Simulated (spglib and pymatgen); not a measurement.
**Ba4Cl6O: a form to analyse**

```
Ba4Cl6O
1.0
   10.06269     0.00000     0.00000
   -5.03134     8.71455     0.00000
    0.00000     0.00000     7.63848
Ba Cl O
8 12 2
Direct
  0.33333   0.66667   0.42967
  0.66667   0.33333   0.92967
  0.60934   0.80467   0.99553
  0.80467   0.60934   0.49553
  0.19533   0.80467   0.99553
  0.39066   0.19533   0.49553
  0.19533   0.39066   0.99553
  0.80467   0.19533   0.49553
  0.47014   0.94029   0.71056
  0.52986   0.47014   0.21056
  0.05971   0.52986   0.71056
  0.52986   0.05971   0.21056
  0.47014   0.52986   0.71056
  0.94029   0.47014   0.21056
  0.29065   0.14532   0.89300
  0.14532   0.29065   0.39300
  0.85468   0.14532   0.89300
  0.70935   0.85468   0.39300
  0.85468   0.70935   0.89300
  0.14532   0.85468   0.39300
  0.33333   0.66667   0.09826
  0.66667   0.33333   0.59826
```

### Question
Determine the space group and list the independent atoms.

### Answer
Hexagonal, point group 6mm, Pearson symbol hP22; the primitive cell holds 22 atoms. Sites, in one of the equivalent choices of origin:

Space group P6₃mc (No. 186); a = b = 10.0627 Å, c = 7.6385 Å, α = β = 90.00°, γ = 120.00°

| atom | site | symmetry | x | y | z |
|---|---|---|---|---|---|
| Ba | 2b | 3m. | 0.3333 | 0.6667 | 0.4297 |
| Ba | 6c | .m. | 0.3907 | 0.1953 | 0.4955 |
| Cl | 6c | .m. | 0.5299 | 0.0597 | 0.2106 |
| Cl | 6c | .m. | 0.1453 | 0.2906 | 0.3930 |
| O | 2b | 3m. | 0.3333 | 0.6667 | 0.0983 |

Coordinates from mp-23063 of the Materials Project (computed, not measured). (spglib and pymatgen; tolerance 0.01 Å.)
